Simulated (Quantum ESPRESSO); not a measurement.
```xyz
10
Lattice="-3.6230 3.6230 4.7266 3.6230 -3.6230 4.7266 3.6230 3.6230 -4.7266" Properties=species:S:1:pos:R:3 pbc="T T T"
Rb     3.6230     0.0000     2.3633
Rb     0.0000     3.6230     2.3633
Rb     0.0000     0.0000     4.7266
Y      0.0000     0.0000     0.0000
F      5.0722     0.0000     0.0000
F      2.1738     0.0000     0.0000
F      0.0000     5.0722     0.0000
F      0.0000     2.1738     0.0000
F      0.0000     0.0000     2.1849
F      0.0000     0.0000     7.2684
```
The cell was made here from a computed Materials Project entry: strained by -2 % along the unique axis and by +1 % across it, atoms relaxed (PBE without dispersion, pw.x of a modified build of Quantum ESPRESSO, symmetry kept). The parent is Rb3YF6 in I4/mmm; whether this form has been observed was not checked. Stability against distortions was not tested. The run has no spin polarisation.

A lattice sum over point charges, one formal value an element (Rb +1, Y +3, F -1), with no Sternheimer factor, costs far less than a self-consistent run. Taken along the main axis of each site's self-consistent tensor, it gives:

```json
[
 {"site": "Rb1 (atoms 1, 2)", "V along that axis, point charges (a.u.)": "-0.021"},
 {"site": "Rb2 (atom 3)", "V along that axis, point charges (a.u.)": "-0.021"},
 {"site": "Y (atom 4)", "V along that axis, point charges (a.u.)": "0.002"},
 {"site": "F1 (atoms 5, 6, 7, 8)", "V along that axis, point charges (a.u.)": "0.061"}
]
```

How do the values of the PAW reconstruction of the field gradient on a scalar-relativistic PBE ground state (Quantum ESPRESSO, JTH datasets) compare?


```csv
site,"Vzz, PAW (a.u.)",PAW over point charges
Rb1,-1.114,54
Rb2,-1.502,72
Y,0.171,–
F1,-0.026,-0.4
```
Along that axis the sign differs on F1.  Cores are frozen. Against all-electron runs on small test molecules, this scheme's |Vzz| missed by −6 to +4 % (−29 % in KF) on F. Rb, Y had no test against all-electron runs.
